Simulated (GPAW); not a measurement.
A relaxation of the atoms of ZnTe (R3m, 2 atoms in the cell) with GPAW.

Method of the run: PBE, GPAW PAW datasets PBE (gpaw-data 1.0.1) (plane waves; GPAW).

The change in words: one atom moved by 0.15 angstrom; convergence.density: default → 1e-05 e/electron; optimizer: default → LBFGS; fmax: default → 0.001 eV/Å. Reference geometry:
```
ZnTe
1.0
    0.00000     3.04085     3.04085
    3.04085     0.00000     3.04085
    3.04085     3.04085     0.00000
Zn Te
1 1
Direct
  0.00000   0.00000   0.00000
  0.25000   0.25000   0.25000
```

Reference input (self-consistent single point, DFT PBE, plane waves, GPAW PAW datasets PBE (gpaw-data 1.0.1)): mode = pw; ecut = 800 eV; xc = PBE; kpts = 5 5 5; mesh shift (steps) = 0 0 0; occupations.name = fermi-dirac; occupations.width = 0.05 eV; nbands = -6; convergence.bands = -4; symmetry.symmorphic = false; symmetry.tolerance = 0.0005; maxiter = 120. This run's input differs from it in these lines:

```diff
@@ -1,2 +1,3 @@
 from ase import Atoms
+from ase.optimize import LBFGS
 from ase.units import GPa
@@ -8,3 +9,3 @@
                     [3.040850, 3.040850, 0.000000]],
-              scaled_positions=[[0.000000, 0.000000, 0.000000],
+              scaled_positions=[[0.014240, 0.014240, 0.014240],
                                 [0.250000, 0.250000, 0.250000]],
@@ -17,3 +18,3 @@
             nbands=-6,
-            convergence={'bands': -4},
+            convergence={'density': 1e-05, 'bands': -4},
             symmetry={'symmorphic': False, 'tolerance': 0.0005},
@@ -22,2 +23,8 @@
 atoms.calc = calc
+
+opt = LBFGS(atoms, logfile='-')
+converged = opt.run(fmax=0.001, steps=40)
+print('Relaxation converged:', converged)
+print('Cell:', atoms.cell.cellpar().round(4))
+print(atoms.get_scaled_positions().round(5))
```

Output, abridged:

```
     iter     time        total  log10-change:
                         energy   eigst   dens
iter:   1 --:--:--    -5.278331   +0.85
iter:   2 --:--:--    -5.322820   +0.17  -1.30
iter:   3 --:--:--    -5.227690   -0.97  -1.32
iter:   4 --:--:--    -5.281588   -1.40  -1.50
iter:   5 --:--:--    -5.232333   -1.87  -1.71
iter:   6 --:--:--    -5.241291   -2.38  -2.23
iter:   7 --:--:--    -5.283524   -2.27  -2.38
iter:   8 --:--:--    -5.229732   -1.77  -2.13
iter:   9 --:--:--    -5.232223   -2.77  -3.08
iter:  10 --:--:--    -5.231337c  -4.41  -2.86
iter:  11 --:--:--    -5.229574c  -3.44  -2.93
iter:  12 --:--:--    -5.229519c  -4.16  -3.53
iter:  13 --:--:--    -5.229527c  -5.07  -3.84
iter:  14 --:--:--    -5.229526c  -6.28  -3.91
iter:  15 --:--:--    -5.229522c  -6.38  -3.95
iter:  16 --:--:--    -5.229523c  -7.56c -4.07
iter:  17 --:--:--    -5.229521c  -6.33  -4.24
iter:  18 --:--:--    -5.229521c  -6.75  -4.78
iter:  19 --:--:--    -5.229521c  -7.66c -5.00
iter:  20 --:--:--    -5.229521c  -8.31c -5.00c
Converged after 20 iterations.

Dipole moment: (-6.073291, -6.073291, -6.073291) |e|*Ang

Energy contributions relative to reference atoms: (reference = -233652.010087)

Kinetic:        +14.067469
Potential:      -12.091619
External:        +0.000000
XC:              -7.351884
Entropy (-ST):   -0.000000
Local:           +0.146513
SIC:             +0.000000
--------------------------
Free energy:     -5.229521
Extrapolated:    -5.229521

Showing only first 2 kpts
 Kpt  Band  Eigenvalues  Occupancy
  0     7      4.23719    1.99999
  0     8      4.23719    1.99999
  0     9      5.44020    0.00002
  0    10      8.44339    0.00000

  1     7      2.06807    2.00000
  1     8      3.43029    2.00000
  1     9      7.20607    0.00000
  1    10      9.17507    0.00000

Fermi level: 4.85614

Gap: 1.203 eV
Transition (v -> c):
   [... lines left out ...]
Atomic positions and initial magnetic moments
Free energy:     -5.257684
Fermi level: 4.84389
Gap: 1.222 eV
Atomic positions and initial magnetic moments
Free energy:     -5.300107
Fermi level: 4.80980
Gap: 1.287 eV
Atomic positions and initial magnetic moments
Free energy:     -5.302044
   [... lines left out ...]

LBFGS:    4 --:--:--       -5.302123        0.000824
Relaxation converged: True
Cell: [ 4.3004  4.3004  4.3004 60.     60.     60.    ]
[[0.00712 0.00712 0.00712]
 [0.25711 0.25711 0.25711]]
Energy (eV): -5.302122
Stress tensor:
    -0.013620    -0.000005    -0.000005
    -0.000005    -0.013620    -0.000005
    -0.000005    -0.000005    -0.013620
Stress (GPa, Voigt): [-2.1821e+00 -2.1821e+00 -2.1821e+00 -8.0000e-04 -8.0000e-04 -8.0000e-04]
```

The run converged. GPAW prints stress with tension positive. 

Summary of the result:
```
Property                                                      Value
-------------------------------------------------------  ----------
Free energy E − TS (from the program's reference atoms)  -5.3021 eV
Top of the valence band (on the code's own zero)            4.12 eV
Gap on the k-point mesh                                     1.31 eV
Pressure                                                   2.18 GPa
Relaxation steps                                                  4
```

The starting cell has typed, rounded lattice constants, without a prior relaxation at this level. Its lattice was rescaled by up to half a per cent. For this run, on top of that: one atom moved by 0.15 angstrom. Spin-orbit coupling is off. The relaxation keeps the symmetry of its start, so its end need not be a minimum.

Cost on one core of a shared machine: roughly 2 min.
